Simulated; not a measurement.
Output of an unnamed-code run (abridged):

```
WARN dft: RAYON_NUM_THREADS=1 ignored (pool sized by the plan → 1); use --threads N
Pseudopotentials: kind: paw
Pseudopotential: Mn, paw, valence charge 15
Pseudopotential: Zn, paw, valence charge 12
Crystal: 2 atoms, lattice volume = 26.593 Å³
Basis set: ecut = 420.4159175005146 eV, 549 PW (Γ), exchange–correlation on 36×36×60 points (8 copies of the dense FFT grid, shifted against one another)
Bands: 20, of which v1, the nominal top of the filled ones, is band 14 counted from 1 (13 counted from 0)
Symmetry: 1 space group operations
Space group: P1 (ITA 1), of the structure as read, at distance tolerance 3.0e-5 Å
Magnetic group: BNS 1.1 (UNI 1), of the structure as read, at distance tolerance 3.0e-5 Å
k-points: 506 of 1008 (time reversal used)
PAW frozen core: Mn, regenerated for the run's functional, and the local potential with it
PAW frozen core: Zn, regenerated for the run's functional, and the local potential with it
Initial density: superposition of atomic densities (chi_scale 0.1, normalization cell)
Starting moments: Σ|m| = 4 μB on 1 of 2 sites
Initial wavefunctions: pseudopotential atomic-orbital guess
Eigensolver: davidson
Functional: x = pbesol(κ = 0.804, μ = 0.12345679012345678), c = pbesol(β = 0.046)
SCF iter   1: F=—  HF=-7149.922886 eV  |F-HF|=—  |Δ(HF+E_count)|=         —  Δρ=1.22e-1 (↑1.22e-1 ↓9.85e-2)  dr2=2.92e0  dr2_m=2.44e0  M=2.357 μB ∫|m|=2.485 μB  β_m=0.30  ethr=3.10e-3  ⟨swp⟩=5.1  Hψ=83652  notcnv=0
Mixer restart at iter 1: flushing history
all-band conjugate gradients solve this SCF's bands
preconditioner: auto → none
SCF iter   2: F=—  HF=-7149.254839 eV  |F-HF|=—  |Δ(HF+E_count)|=   6.68e-1  Δρ=6.56e-2 (↑6.14e-2 ↓6.56e-2)  dr2=1.32e0  dr2_m=8.78e-1  M=2.458 μB ∫|m|=2.603 μB  β_m=0.47  ethr=3.10e-3  ⟨swp⟩=2.1  Hψ=42341  notcnv=0  defer=1510
SCF iter   3: F=—  HF=-7149.437788 eV  |F-HF|=—  |Δ(HF+E_count)|=   1.83e-1  Δρ=6.83e-2 (↑6.83e-2 ↓1.99e-2)  dr2=7.65e-1  dr2_m=4.39e-1  M=2.208 μB ∫|m|=2.360 μB  β_m=0.42  ethr=3.10e-3  ⟨swp⟩=3.2  Hψ=38288  notcnv=0  defer=1424
   [... lines left out ...]
SCF iter  14: F=—  HF=-7149.222122 eV  |F-HF|=—  |Δ(HF+E_count)|=   5.54e-5  S|Δr|=    0.00e0  Δρ=1.65e-4 (↑1.63e-4 ↓1.65e-4)  dr2=1.02e-5  dr2_m=3.23e-6  M=2.516 μB ∫|m|=2.669 μB  β_m=0.55  ethr=1.48e-8  ⟨swp⟩=2.3  Hψ=33168  notcnv=0  defer=1450
SCF iter  15: F=—  HF=-7149.222121 eV  |F-HF|=—  |Δ(HF+E_count)|=   4.70e-7  S|Δr|=    0.00e0  Δρ=8.29e-5 (↑7.65e-5 ↓8.29e-5)  dr2=1.48e-6  dr2_m=9.53e-7  M=2.517 μB ∫|m|=2.670 μB  β_m=0.53  ethr=1.48e-8  ⟨swp⟩=2.0  Hψ=28276  notcnv=0  defer=1450
SCF iter  16: F=—  HF=-7149.222122 eV  |F-HF|=—  |Δ(HF+E_count)|=   3.11e-7  S|Δr|=    0.00e0  Δρ=3.31e-5 (↑1.95e-5 ↓3.31e-5)  dr2=8.39e-8  dr2_m=1.59e-7  M=2.517 μB ∫|m|=2.670 μB  β_m=0.60  ethr=3.70e-10  ⟨swp⟩=8.6  Hψ=106407  notcnv=0
SCF iter  17: F=-7149.222122 eV  HF=-7149.222122 eV  |F-HF|=3.02e-8  |Δ(HF+E_count)|=   1.19e-7  S|Δr|=    0.00e0  Δρ=1.02e-5 (↑9.93e-6 ↓1.02e-5)  dr2=4.42e-8  dr2_m=2.10e-8  M=2.517 μB ∫|m|=2.671 μB  ethr=3.11e-10  ⟨swp⟩=5.1  Hψ=81914  notcnv=0
SCF 1 converged in 17 iterations: F = -7149.222122 eV  dr2 = 4.42e-8
Crystal: 2 atoms, lattice volume = 26.593 Å³
Initial density: read from a saved state, or passed on in memory by an earlier SCF of this step, an earlier step, the calling program or the single point that …
Starting moments: Σ|m| = 4 μB on 1 of 2 sites; this step starts from the density that it was given
Initial wavefunctions: those read from a saved state, or passed on in memory by an earlier step or the calling program
iter 1 solved again at ethr=1.85e-6 eV; its pass at ethr=3.10e-3 eV (dr2=5.00e-4 eV) is discarded
SCF iter   1: F=—  HF=-7149.253536 eV  |F-HF|=—  |Δ(HF+E_count)|=         —  Δρ=4.16e-3 (↑4.16e-3 ↓3.00e-3)  dr2=5.00e-4  dr2_m=2.95e-3  M=2.453 μB ∫|m|=2.620 μB  β_m=0.30  ethr=1.85e-6  ⟨swp⟩=1.0  Hψ=84526  notcnv=0
preconditioner: auto → none
SCF iter   2: F=—  HF=-7149.253849 eV  |F-HF|=—  |Δ(HF+E_count)|=   3.13e-4  Δρ=3.16e-3 (↑2.30e-3 ↓3.16e-3)  dr2=4.52e-4  dr2_m=1.76e-3  M=2.448 μB ∫|m|=2.614 μB  β_m=0.56  ethr=1.85e-6  ⟨swp⟩=2.0  Hψ=23616  notcnv=0
SCF iter   3: F=—  HF=-7149.254985 eV  |F-HF|=—  |Δ(HF+E_count)|=   1.14e-3  Δρ=5.33e-3 (↑5.33e-3 ↓1.32e-3)  dr2=6.00e-3  dr2_m=2.41e-3  M=2.422 μB ∫|m|=2.590 μB  β_m=0.26  ethr=1.67e-6  ⟨swp⟩=2.0  Hψ=33080  notcnv=0  recentre
SCF iter   4: F=—  HF=-7149.254466 eV  |F-HF|=—  |Δ(HF+E_count)|=   5.18e-4  Δρ=2.20e-3 (↑1.91e-3 ↓2.20e-3)  dr2=1.58e-4  dr2_m=9.67e-4  M=2.423 μB ∫|m|=2.589 μB  β_m=0.39  ethr=1.67e-6  ⟨swp⟩=2.0  Hψ=34547  notcnv=0
SCF iter   5: F=—  HF=-7149.255034 eV  |F-HF|=—  |Δ(HF+E_count)|=   5.68e-4  Δρ=6.13e-4 (↑4.88e-4 ↓6.13e-4)  dr2=1.25e-5  dr2_m=6.94e-5  M=2.378 μB ∫|m|=2.543 μB  β_m=0.44  ethr=5.85e-7  ⟨swp⟩=2.0  Hψ=34347  notcnv=0
SCF iter   6: F=-7149.255077 eV  HF=-7149.255071 eV  |F-HF|=6.35e-6  |Δ(HF+E_count)|=   3.69e-5  Δρ=1.54e-4 (↑1.48e-4 ↓1.54e-4)  dr2=1.02e-6  dr2_m=5.18e-6  M=2.362 μB ∫|m|=2.526 μB  ethr=4.62e-8  ⟨swp⟩=3.0  Hψ=49659  notcnv=0
   [... lines left out ...]
Absolute magnetization: 2.6699 μB (∫|ρ↑−ρ↓|, with the PAW one-centre terms)
Free energy (F): -7149.222122 eV
Fermi energy:    14.124237 eV
   [... lines left out ...]
  max |Σ_I F_I| component: 2.54e-4 eV/Å
--- Stress (GPa, compression-positive) ---
       -7.577784      -0.022316      -0.000056
       -0.022316      -7.320857      -0.000349
       -0.000056      -0.000349      -7.662453
  P = ⅓ Tr σ = -7.5204 GPa (-75.204 kbar)
  The stress holds the Pulay correction. Without it, at fixed plane waves, as pw.x and ABINIT print it: P = -7.5945 GPa
--- Band table (eV; the first three rows and the last of 1012) ---
  k-point 0 ↑: bands = ["-65.6859", "-34.6379", "-34.3403", "-34.3389", "4.3539", "6.4015", "6.8482", "6.8486", "7.3664", "7.3703", "10.5743", "12.2962", "12.6427", "12.6436", "13.6378", "13.6408", "17.1578", "32.9089", "32.9991", "33.0192"]
  k-point 1 ↑: bands = ["-65.6859", "-34.6381", "-34.3403", "-34.3389", "4.4942", "6.4328", "6.8465", "6.8470", "7.3662", "7.3697", "10.1556", "11.9902", "12.6489", "12.6495", "13.6357", "13.6378", "18.1578", "32.5407", "32.9513", "33.0710"]
  k-point 2 ↑: bands = ["-65.6859", "-34.6385", "-34.3403", "-34.3389", "4.8613", "6.5586", "6.8427", "6.8433", "7.3656", "7.3682", "9.0494", "11.7246", "12.6632", "12.6633", "13.6305", "13.6305", "20.3637", "29.4275", "33.0690", "33.2394"]
  k-point 505 ↓: bands = ["-62.9650", "-32.1526", "-31.8997", "-31.7451", "6.1049", "6.4699", "7.1474", "7.2423", "7.6541", "11.5427", "12.1111", "13.1310", "14.6900", "15.6291", "15.7296", "16.9690", "18.1259", "21.1045", "27.0929", "28.4799"]
```

The structure:

```
CELL_PARAMETERS angstrom
      2.64149     0.00000     0.00000
     -1.32075     2.28760     0.00000
      0.00000     0.00000     4.40095
ATOMIC_POSITIONS crystal
  Mn 0.66486 0.33054 0.50006
  Zn 0.33514 0.66946 0.99994
```
Moments meant for the start (each program seeds them in its own way; μB, in the order of the atoms Mn Zn): 4.0 0.0.

Task: Write an input that gives this output.

Result: Other spellings and defaults could give the same log, and not every line can be read from it. The input that was run (DFT, PBEsol, plane waves, default PAW files made with PBE):

Input for the unnamed code:
```yaml
# MnZn
crystal:
  lattice:
    - [2.641490, 0.000000, 0.000000]
    - [-1.320745, 2.287597, 0.000000]
    - [0.000000, 0.000000, 4.400950]
  atoms:
    - { symbol: Mn, position: [0.664858, 0.330538, 0.500060], spin: 4.0 }
    - { symbol: Zn, position: [0.335142, 0.669462, -0.000060] }
basis:
  ecutwfc: 30.9 Ry
kpoints:
  mp_grid: { grid: [12, 12, 7] }
hamiltonian:
  xc: pbesol
  pseudopotentials: { kind: paw }
magnetization:
  spin_polarized: true
scf:
  occupations: { method: cold, width: 0.0073 Ry }
output:
  forces: true
  eigenvalues: true
  stress: true
```

The starting cell comes from a database of computed structures (which also holds hypothetical and non-ambient phases and stackings), without a prior relaxation at this level. Its atoms were displaced at random from the sites of space group no. 187. With one magnetic atom in the cell only a parallel order is possible. With a pressure of about -8 GPa the cell is away from its equilibrium volume at this level. The unnamed code's pressure includes its estimate of the finite-basis (Pulay) stress.

The unnamed code is a first-principles code.
